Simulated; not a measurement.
# The gap of K2ZrI5Br (vacancy-ordered double perovskite-derived) (I4mm): a ladder of methods and an error budget

The study climbs from cheap functionals to G0W0 on K2ZrI5Br (vacancy-ordered double perovskite-derived) (I4mm) and then asks what each convergence step is worth.

Method: density functionals, hybrids, G0W0, plane waves, PAW.

Report form: the programs' logs are mostly left out.

## (1) Set-up

It takes space group I4mm (No. 107, tetragonal). The conventional cell has a = 9.158 Å, b = 9.158 Å, c = 12.951 Å, α = 90.00°, β = 90.00°, γ = 90.00°. Nearest to K lie 10 I at 4.58 Å and 2 Br at 4.58 Å. Zr has 5 I at 3.05 Å and 1 Br at 3.05 Å nearest. Nearest to Br lie 1 Zr at 3.05 Å. Nearest to I lie 1 Zr at 3.05 Å. I has 1 Zr at 3.05 Å nearest. It derives from K2ZrI6. Farther neighbours and most contacts between anions are not listed.

The start is a generated structure, not a measured one. Spin-orbit coupling is left out unless a step names it.

## (2) Relaxing the structure

Gaps follow bond lengths, so the structure is brought to rest first.

This step: DFT, PBE-D3(BJ), plane waves, PAW; PAW set soft_1.

File input.yaml:

```yaml
crystal:
  lattice:
    - [-4.5790287931, 4.5790287931, 6.4757246217]
    - [4.5790287931, -4.5790287931, 6.4757246217]
    - [4.5790287931, 4.5790287931, -6.4757246217]
  atoms:
    - { symbol: K, position: [0.25, 0.75, 0.5] }
    - { symbol: K, position: [0.75, 0.25, 0.5] }
    - { symbol: Zr, position: [0.0, 0.0, 0.0] }
    - { symbol: Br, position: [0.7641509434, 0.7641509434, 0.0] }
    - { symbol: I, position: [0.2358490566, 0.7641509434, 0.0] }
    - { symbol: I, position: [0.7641509434, 0.2358490566, 0.0] }
    - { symbol: I, position: [0.2358490566, 0.2358490566, 0.0] }
    - { symbol: I, position: [0.2358490566, 0.2358490566, 0.4716981132] }
    - { symbol: I, position: [0.7641509434, 0.7641509434, 0.5283018868] }
kpoints:
  mp_grid: { grid: [4, 4, 4] }
hamiltonian:
  xc: pbe
  dispersion: d3bj
  pseudopotentials: { kind: paw, paw: { folder: soft_1 } }
scf:
  occupations: { method: fermi_dirac, width: 0.02 }
relax:
  f_tol: 0.01
  max_steps: 100
  cell: {}
```

On the command line:

```bash
dft run input.yaml --threads 2 --pin off --max-ram 92160MiB --backend cuda --events-out ev --progress --plain --runs-dir out --devices 1 --max-vram 13GiB
```

Wall time 29 s (1 × NVIDIA H100 80GB HBM3 (shared by 6 runs) with 2 threads of AMD EPYC 7R13 (Zen 3), shared host); peak memory 1.1 GiB.

The steps of the relaxation:

```csv
step,energy less that of the first step (eV),largest force component (eV/Å),pressure (GPa),volume (Å³)
1,0.0000,1.5090,-3.32,543.12
2,-1.1103,0.9314,-2.06,499.72
3,-1.7445,0.8975,-0.30,433.48
4,-2.2213,0.5477,-0.02,376.12
5,-2.2690,0.0607,0.54,342.61
6,-2.2946,0.1447,-0.21,360.67
7,-2.3000,0.0170,0.02,356.91
8,-2.3010,0.0089,0.00,356.85
9,-2.3017,0.0126,0.02,356.33
10,-2.3017,0.0165,-0.01,356.49
11,-2.3017,0.0015,0.00,356.44
12*,-2.2976,0.0016,0.00,356.44
```

Relaxation steps marked * repeat the geometry before them on a plane-wave basis chosen anew for their cell, so energy and pressure can jump there. Relaxation step 10 was tried and not accepted.

Forces are held to the 8 operations that the run works with; a distortion that breaks them can't arise in this run.

```csv
cell as run,before,after,change
a (Å),9.158,7.892,-13.8 %
b (Å),9.158,7.892,-13.8 %
c (Å),9.158,7.892,-13.8 %
α (°),120.00,118.22,-1.5 %
β (°),120.00,118.22,-1.5 %
γ (°),90.00,93.12,+3.5 %
volume (Å³/atom),60.35,39.60,-34.4 %
```

The atoms that moved most (Å, as changes of fractional coordinates times the final cell):

```csv
atom,dx,dy,dz,length
I7,0.000,0.000,0.208,0.208
I8,0.114,0.114,0.000,0.162
I9,-0.114,-0.114,0.000,0.162
I5,-0.114,0.114,0.000,0.162
I6,0.114,-0.114,0.000,0.162
Br4,0.000,0.000,-0.107,0.107
Zr3,0.000,0.000,-0.071,0.071
K1,0.000,0.000,-0.016,0.016
```

## (3) PBE bands

Levels along a band path, at the cheap level, show where the edges lie and whether the meshes to come will hold them.

This step: DFT, PBE, plane waves, PAW; PAW set soft_1.

File input.yaml:

```yaml
crystal:
  lattice:
    - [-4.0521759573, 4.0521759573, 5.4268768682]
    - [4.0521759573, -4.0521759573, 5.4268768682]
    - [4.0521759573, 4.0521759573, -5.4268768682]
  atoms:
    - { symbol: K, position: [0.2485525218, 0.7485525218, 0.5] }
    - { symbol: K, position: [0.7485525218, 0.2485525218, 0.5] }
    - { symbol: Zr, position: [-0.0065734402, -0.0065734402, 0.0] }
    - { symbol: Br, position: [0.7543099568, 0.7543099568, 0.0] }
    - { symbol: I, position: [0.2500072468, 0.7500701005, 0.0] }
    - { symbol: I, position: [0.7500701005, 0.2500072468, 0.0] }
    - { symbol: I, position: [0.2550037453, 0.2550037453, 0.0] }
    - { symbol: I, position: [0.2500072468, 0.2500072468, 0.4999371463] }
    - { symbol: I, position: [0.7500701005, 0.7500701005, 0.5000628537] }
kpoints:
  mp_grid: { grid: [4, 4, 4] }
  band_path:
    path:
      - [[0.0, 0.0, 0.0], [0.0, 0.0, 0.5], [0.25, 0.25, 0.25], [0.0, 0.5, 0.0], [0.0, 0.0, 0.0], [0.5, 0.5, -0.5], [0.375, 0.625, -0.375]]
      - [[-0.375, 0.375, 0.375], [0.0, 0.0, 0.0]]
      - [[0.0, 0.0, 0.5], [-0.25, 0.25, 0.5]]
      - [[0.5, 0.5, -0.25], [0.5, 0.5, -0.5]]
    npoints: 10
hamiltonian:
  xc: pbe
  pseudopotentials: { kind: paw, paw: { folder: soft_1 } }
scf:
  occupations: { method: fermi_dirac, width: 0.02 }
  n_extra_bands: 7
output:
  eigenvalues: true
  forces: true
  stress: true
  write_density: true
  write_potential: true
  elf: true
  volumetric_format: npy
```

Wall time 9.8 s (1 × NVIDIA H100 80GB HBM3 (shared by 6 runs) with 2 threads); peak memory 1.2 GiB.

Numbers from this step:

* pressure: 1.128 GPa
* filled bands: 61
* gap: 1.512 eV
* valence top at: Γ
* conduction bottom at: k = (0.250, 0.250, -0.250)
* least direct gap: 1.514 eV

The gap is indirect, with the least direct gap 0.002 eV higher.

The electronic bands at the labelled points (eV, zero at the top of the highest nominally filled band):

```csv
point,band 58,band 59,band 60,band 61,band 62,band 63,band 64,band 65
Γ,-0.45,-0.14,0.00,0.00,1.51,1.65,1.65,3.30
halfway,-0.62,-0.61,-0.54,-0.02,1.65,1.85,1.99,3.61
X,-1.26,-0.85,-0.65,-0.03,1.65,2.13,2.28,3.13
halfway,-0.95,-0.93,-0.76,-0.16,1.75,2.13,2.19,3.24
P,-1.21,-0.90,-0.50,-0.50,1.97,1.97,2.13,3.37
halfway,-0.90,-0.83,-0.45,-0.40,1.90,1.96,1.99,3.57
N,-0.71,-0.54,-0.35,-0.32,1.73,1.90,1.94,3.86
halfway,-0.56,-0.37,-0.22,-0.19,1.65,1.79,1.82,3.81
Γ,-0.45,-0.14,0.00,0.00,1.51,1.65,1.65,3.30
halfway,-0.65,-0.47,-0.47,-0.16,1.51,1.99,1.99,3.73
M,-1.34,-0.64,-0.64,-0.18,1.51,2.28,2.28,3.22
halfway,-1.15,-0.76,-0.63,-0.24,1.56,2.25,2.26,3.29
S,-1.04,-0.93,-0.59,-0.37,1.66,2.18,2.21,3.47
jump to S0,-1.04,-0.93,-0.59,-0.37,1.66,2.18,2.21,3.47
halfway,-0.62,-0.49,-0.42,-0.25,1.74,1.84,1.89,3.86
Γ,-0.45,-0.14,0.00,0.00,1.51,1.65,1.65,3.30
jump to X,-1.26,-0.85,-0.65,-0.03,1.65,2.13,2.28,3.13
halfway,-1.00,-0.92,-0.77,-0.17,1.75,2.05,2.28,3.26
R,-1.07,-0.94,-0.60,-0.53,1.84,1.98,2.28,3.49
jump to G,-1.07,-0.94,-0.60,-0.53,1.84,1.98,2.28,3.49
halfway,-1.00,-0.77,-0.73,-0.29,1.61,2.19,2.28,3.35
M,-1.34,-0.64,-0.64,-0.18,1.51,2.28,2.28,3.22
```

Electrostatic potential energy in the ab plane of the cell as run, not the conventional one, at fractional z = 0.000, with atoms of Zr and Br and I within 0.2 Å of it. With pseudopotentials it is smooth inside the atoms' cores, unlike the true potential.

Ten even steps from '_' (-49 eV) to '@' (10 eV), each cell a mean:
```
____==%%@@@@@@@@@@@@@@@@@@@@@@@@@@@@%%++____
__--**%%@@@@@@@@@@@@@@@@@@@@@@@@@@@@%%##--__
++##%%%%##++**##@@@@@@@@@@@@@@%%####%%%%##++
%%%%%%**------==##@@@@@@@@@@%%==....++%%%%%%
@@@@%%==--##**--**@@@@@@@@@@**..____..##@@@@
@@@@%%--++@@##--++@@@@@@@@@@++______..##@@@@
@@@@%%==--++----##@@@@@@@@@@##--__..==%%@@@@
@@@@@@##==--==**%%@@@@@@@@@@@@##++**%%@@@@@@
@@@@@@@@%%%%%%@@@@@@@@@@@@@@@@@@@@@@@@@@@@@@
@@@@@@@@@@@@@@@@@@@@@@@@@@@@@@@@@@@@@@@@@@@@
@@@@@@@@@@@@@@@@@@@@@@@@@@@@@@@@@@@@@@@@@@@@
@@@@@@@@@@@@@@@@@@@@@@@@@@@@@@@@@@@@@@@@@@@@
@@@@@@@@@@@@%%@@@@@@@@@@@@@@@@@@@@@@@@@@@@@@
@@@@@@%%##++++##%%@@@@@@@@@@%%##++**##@@@@@@
@@@@@@**--------##@@@@@@@@@@**------==##@@@@
@@@@%%==--####--++%%@@@@@@%%==--##**--**@@@@
@@@@%%====%%##--++@@@@@@@@%%--++@@##--++@@@@
@@@@%%++::==----##@@@@@@@@%%==--++----##@@@@
##%%%%##++====**%%@@@@@@@@@@##==--==**%%%%%%
--++##%%%%%%%%@@@@@@@@@@@@@@@@%%%%%%%%%%**==
__..++%%@@@@@@@@@@@@@@@@@@@@@@@@@@@@%%##--__
____--##@@@@@@@@@@@@@@@@@@@@@@@@@@@@%%++____
```
Columns run along a (7.9 Å; values clipped at the 3rd and 97th percentile), rows up along b (7.9 Å). Atoms in or near the plane, at fractional coordinates: Zr at (0.99, 0.99), Br at (0.75, 0.75), I at (0.25, 0.75), I at (0.75, 0.25), I at (0.26, 0.26).

ELF in the ab plane of the cell as run, not the conventional one, at fractional z = 0.000, with atoms of Zr and Br and I within 0.2 Å of it. It is the smooth field of the valence electrons, not physical close to the nuclei.

Ten even steps from '_' (0.00) to '@' (0.88), each cell a mean:
```
++%%++..::----::::..__________..::::..==%%**
%%##====########**==..____::==**####==--##%%
==--==########%%%%##--__..++%%@@@@@@%%++--==
..--####++--==**%%%%==__::##@@@@####@@%%==..
..++%%**------==##%%==__--%%@@##....##@@##::
..**##++--==--==##%%--__--%%@@**__..##@@##::
..**%%**==----**%%##::__::##@@@@**##@@@@**..
..++%%%%##****##%%++..__..**%%@@@@@@@@%%==__
__--##%%%%%%%%##**--______--**##%%%%##++::__
__..--++++++==--..__________..::----::..____
________....________________________________
______..::----::..__________..::--====--..__
__..==**##%%%%##**--______--++##%%%%%%##==..
__::**%%%%######%%**..__..**%%%%####%%%%**::
__--####++====**####::__--####**====**%%##::
..++##**------==##%%--__==%%**------==####--
..++##**--==--==##%%--..++%%**--==----####--
..==####==----++%%##::..++%%##==----++####::
..::++####****##%%**..__++%%%%**++**####==..
**++--++########**==____--##%%%%##%%##====++
%%%%++::==++++--::..____..--++****++----##%%
--%%**........______________..........==%%++
```
Columns run along a (7.9 Å), rows up along b (7.9 Å). Atoms in or near the plane, at fractional coordinates: Zr at (0.99, 0.99), Br at (0.75, 0.75), I at (0.25, 0.75), I at (0.75, 0.25), I at (0.26, 0.26).

## (4) PBE+SOC

Spin-orbit coupling can split or shift the edges; a non-collinear run measures by how much.

This step: DFT, PBE with spin-orbit coupling, plane waves, PAW; PAW set soft_1.

Changes to input.yaml since step 3:

```diff
@@ -19,13 +19,21 @@
     path:
-      - [[0.0, 0.0, 0.0], [0.0, 0.0, 0.5], [0.25, 0.25, 0.25], [0.0, 0.5, 0.0], [0.0, 0.0, 0.0], [0.5, 0.5, -0.5], [0.375, 0.625, -0.375]]
-      - [[-0.375, 0.375, 0.375], [0.0, 0.0, 0.0]]
-      - [[0.0, 0.0, 0.5], [-0.25, 0.25, 0.5]]
-      - [[0.5, 0.5, -0.25], [0.5, 0.5, -0.5]]
-    npoints: 10
+      - [0.0, 0.0, 0.0]
+      - [0.0, 0.0, 0.5]
+      - [0.25, 0.25, 0.25]
+      - [0.0, 0.5, 0.0]
+      - [0.5, 0.5, -0.5]
+      - [0.375, 0.625, -0.375]
+      - [-0.375, 0.375, 0.375]
+      - [-0.25, 0.25, 0.5]
+      - [0.25, 0.25, -0.25]
+    npoints: 1
 hamiltonian:
   xc: pbe
-  pseudopotentials: { kind: paw, paw: { folder: soft_1 } }
+  pseudopotentials: { kind: paw_fr, paw: { folder: soft_1 } }
 scf:
-  occupations: { method: fermi_dirac, width: 0.02 }
-  n_extra_bands: 7
+  occupations: { method: fixed }
+  n_extra_bands: 14
+magnetization:
+  noncollinear: true
+  spin_orbit: true
 output:
@@ -34,5 +42 @@
   stress: true
-  write_density: true
-  write_potential: true
-  elf: true
-  volumetric_format: npy
```

The job ended after 11 s (1 × NVIDIA H100 80GB HBM3 (shared by 6 runs) with 2 threads; peak memory 1.4 GiB).

Numbers from this step:

| Property | Result |
| --- | --- |
| pressure | 1.167 GPa |
| gap | 1.293 eV |
| valence top at | Γ |
| conduction bottom at | Γ |
| least direct gap | 1.293 eV |

The gap stands −0.22 eV against PBE, and the conduction bottom moves to Γ.

## (5) HSE06

The screened hybrid is the usual rung above semilocal functionals: a quarter of exact exchange, cut off beyond a few ångström.

This step: DFT, HSE06, plane waves, PAW; PAW set soft_1.

Changes to input.yaml since step 4:

```diff
@@ -30,13 +30,8 @@
 hamiltonian:
-  xc: pbe
-  pseudopotentials: { kind: paw_fr, paw: { folder: soft_1 } }
+  xc: hse06
+  pseudopotentials: { kind: paw, paw: { folder: soft_1 } }
 scf:
   occupations: { method: fixed }
-  n_extra_bands: 14
-magnetization:
-  noncollinear: true
-  spin_orbit: true
+  n_extra_bands: 7
 output:
   eigenvalues: true
-  forces: true
-  stress: true
```

Run time: 96 s. Hardware: 1 × NVIDIA H100 80GB HBM3 (shared by 6 runs) with 2 threads; peak memory 2 GiB.

Numbers from this step:

```yaml
gap: 2.405 eV
valence_top_at: Γ
conduction_bottom_at: Γ
least_direct_gap: 2.405 eV
```

The gap stands +0.89 eV against PBE, and the conduction bottom moves to Γ.

## (6) G0W0, 4×4×4 mesh, 453 empty bands, screening to 68 eV, PAW set soft_1 files

G0W0 replaces the xc potential by the self-energy, built once from these orbitals. Only a window of levels is corrected, while the sums run over the empty bands that the input names. This step takes PAW set soft_1 files.

This step: G0W0 on PBE, plane waves, PAW; PAW set soft_1.

Changes to input.yaml since step 5:

```diff
@@ -17,16 +17,4 @@
   mp_grid: { grid: [4, 4, 4] }
-  band_path:
-    path:
-      - [0.0, 0.0, 0.0]
-      - [0.0, 0.0, 0.5]
-      - [0.25, 0.25, 0.25]
-      - [0.0, 0.5, 0.0]
-      - [0.5, 0.5, -0.5]
-      - [0.375, 0.625, -0.375]
-      - [-0.375, 0.375, 0.375]
-      - [-0.25, 0.25, 0.5]
-      - [0.25, 0.25, -0.25]
-    npoints: 1
 hamiltonian:
-  xc: hse06
+  xc: pbe
   pseudopotentials: { kind: paw, paw: { folder: soft_1 } }
@@ -34,4 +22,7 @@
   occupations: { method: fixed }
-  n_extra_bands: 7
-output:
-  eigenvalues: true
+gw:
+  n_empty_bands: 453
+  ecut_chi: 68
+  qp_bands: [v3, c3]
+  qp_kpoints: band_edges
+  screening: { model: contour_deformation }
```

It took 56 s on 1 × NVIDIA H100 80GB HBM3 (shared by 6 runs) with 2 threads; peak memory 2.6 GiB; 73 s of CPU time.

Numbers from this step:

```yaml
bands_summed: 514
rpa_eps_infinity_on_this_mesh_eigenvalues: 4.307, 4.471, 4.471
plane_waves_in_the_screening_matrix: 459
g0w0_gap_on_the_mesh: 2.985 eV
k_of_the_valence_top: 0, 0, 0
k_of_the_conduction_bottom: 0, 0, 0
starting_gap_on_the_mesh: 1.513 eV
least_direct_g0w0_gap_on_the_computed_points: 2.985 eV
```

The gap on the mesh goes from 1.51 eV to 2.99 eV, a correction of +1.47 eV. Between the two edge states, bare exchange in place of the xc potential would open the gap by 8.01 eV, and correlation takes back 6.53 eV.

## (7) G0W0, 4×4×4 mesh, 1794 empty bands, screening to 170 eV, PAW set soft_1 files

Another rung: the empty bands reach about as high as the screening cutoff, so the two stay in balance.

Changes to input.yaml since step 6:

```diff
@@ -23,4 +23,4 @@
 gw:
-  n_empty_bands: 453
-  ecut_chi: 68
+  n_empty_bands: 1794
+  ecut_chi: 170.0
   qp_bands: [v3, c3]
```

The job ended after 6.4 min (1 × NVIDIA H100 80GB HBM3 (shared by 6 runs) with 2 threads; peak memory 11 GiB; 9.9 min of CPU time).

This step gave:

| Property | Result |
| --- | --- |
| bands summed | 1855 |
| RPA ε∞ on this mesh (eigenvalues) | 4.301, 4.466, 4.466 |
| plane waves in the screening matrix | 1827 |
| q-points in the mesh | 64 |
| G0W0 gap on the mesh | 3.103 eV |
| k of the valence top | 0, 0, 0 |
| k of the conduction bottom | 0, 0, 0 |
| starting gap on the mesh | 1.513 eV |
| Z at the valence top | 0.7512 |
| Z at the conduction bottom | 0.7321 |
| least direct G0W0 gap on the computed points | 3.103 eV |

Against the run with 4×4×4 mesh, 453 empty bands, screening to 68 eV, PAW set soft_1 files, the gap moves by +0.12 eV.

Limits: finite bands, cutoff and mesh; no spin-orbit coupling. v1 is the top filled band, c1 the lowest empty one. Levels before and after the correction, in eV, zero at the valence-band top of each column:

```csv
,conduction bottom,valence top
Kohn-Sham,1.51,0.00
G0W0,3.10,0.00
```

```csv
,level,occupation,energy (eV)
Kohn-Sham,Γ v3,2,-0.142
Kohn-Sham,Γ v2-v1,2,0.000
Kohn-Sham,Γ c1,0,1.514
Kohn-Sham,Γ c2-c3,0,1.647
G0W0,Γ v3,2,-0.167
G0W0,Γ v2-v1,2,0.000
G0W0,Γ c1,0,3.103
G0W0,Γ c2-c3,0,3.256
```

How the two edges are built up, in eV (the quasiparticle level is the starting level plus Σx plus Σc less Vxc):

```csv
run,edge,start,Σx,Σc,Vxc,Z,QP
514 bands,valence top,4.59,-17.70,1.95,-15.07,0.75,3.91
514 bands,conduction bottom,6.10,-9.47,-4.58,-14.85,0.74,6.89
1855 bands,valence top,4.59,-17.70,1.56,-15.07,0.75,3.51
1855 bands,conduction bottom,6.10,-9.47,-4.86,-14.85,0.73,6.62
```

## (8) The ladder

Times are wall times on 1 × NVIDIA H100 80GB HBM3 (shared by 6 runs) with 2 threads of AMD EPYC 7R13 (Zen 3), shared host, good to a factor of about two. G0W0 rows are gaps on the mesh, lowered by the amount that the mesh misses the start's edges, a rough step that assumes the same correction there.

```csv
level,gap (eV),least direct gap (eV),time
PBE,1.51,1.51,9.8 s
PBE+SOC,1.29,1.29,11 s
HSE06,2.40,2.40,96 s
G0W0@PBE (453 empty bands),2.99,-,56 s
G0W0@PBE (1794 empty bands),3.10,-,6.4 min
```

## (9) Adding up the best estimate

```csv
term,eV,running total (eV)
"G0W0 on the mesh, top rung",3.103,3.103
"to the limit, by a line in one over the bands through the two top rungs",+0.045,3.148
"spin-orbit change, from PBE",−0.220,2.928
```

## (10) Results

```
PBE gap                                        : 1.51 eV, indirect (only 2 meV under the direct gap)
HSE06                                          : 2.40 eV
G0W0, top rung on the mesh                     : 3.10 eV
best estimate, G0W0@PBE with spin-orbit change : 2.93 eV
GW settings of the top rung                    : 4×4×4 mesh, 1794 empty bands, screening to 170 eV, PAW set soft_1 files
known limits                                   : one-shot GW, static lattice; one k mesh, untested
```

In words: The best estimate for G0W0@PBE is 2.93 eV, direct on the mesh, against 1.29 eV at the start (both with spin-orbit coupling). The limit rests on the two highest rungs, unchecked by another pair. Among the functionals HSE06 comes nearest: −0.74 eV from the estimate without its spin-orbit term (3.15 eV). The coupling also moves a band edge to another k point, so its change of the gap does not carry over to G0W0 exactly. All runs took 9.7 min, 75 % of it in G0W0.

[Paths, hosts, dates, memory and timing lines, banners, echoed tables and standing remarks are left out of the program output.]

[Logs are printed without paths, hosts, clocks, repeated set-up lines and the standing remarks that a program may print on its own settings, such as how far it seeks lower states.]

[Runs of the session that timed out or met a known fault of the program may be left out.]

[Cells called generated may have been cut or substituted from an entry of the Crystallography Open Database or the Materials Project.]

[Hosts, paths, dates, database ids (printed as entryN), source tags and the programs' standing remarks are cut or masked in the printed files.]
